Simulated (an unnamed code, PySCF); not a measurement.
Gas-phase reaction (SMILES): CC(C)(C)[SiH3] + 4 [H][H] (H2) → 4 C (CH4) + [SiH4] (SiH4); energy of full hydrogenation.

Geometries: B3LYP-D3(BJ)/def2-TZVP minima from the unnamed code. Correlated levels leave the core frozen unless marked. No spin-orbit coupling. Non-relativistic. CBS(X,Y): correlation extrapolated as X^-3; Hartree-Fock from the larger set. Thermal terms are rigid-rotor harmonic-oscillator values from B3LYP-D3(BJ) frequencies (unnamed code or PySCF) at 298.15 K and 1 atm. 1 Eh = 627.5095 kcal/mol.

```
species         E, CCSD(T)/CBS(cc-pV(T+d)Z,cc-pV(Q+d)Z) (unnamed code) (Eh)  E, r2SCAN-D4/def2-TZVPD (unnamed code + dftd4) (Eh)  H - E (Eh)
--------------  -----------------------------------------------------  ---------------------------------------------  ----------
CC(C)(C)[SiH3]                                             -448.50133                                     -449.07562     0.15466
[H][H] (H2)                                                  -1.17450                                       -1.17100     0.01336
C (CH4)                                                     -40.45816                                      -40.49957     0.04840
[SiH4] (SiH4)                                              -291.45815                                     -291.85367     0.03520
```

Question: Work out ΔE and ΔH at 298.15 K at the first level, then ΔH at the second.

Answer: 
1. ΔE = [4×(-40.45816) + (-291.45815)] - [(-448.50133) + 4×(-1.17450)] = -0.09146 Eh = -57.4 kcal/mol at CCSD(T)/CBS(cc-pV(T+d)Z,cc-pV(Q+d)Z).
2. The terms H - E add up to 0.02070 Eh, so ΔH = (-0.09146 + (0.02070))×627.5095 = -44.4 kcal/mol.
3. At r2SCAN-D4/def2-TZVPD the same steps give ΔE = -57.9 and ΔH = -44.9 kcal/mol, a shift of -0.5 from the first level.
4. These values are not checked against measurement here, since the tables used lack a sound gas-phase enthalpy of formation for at least one species.
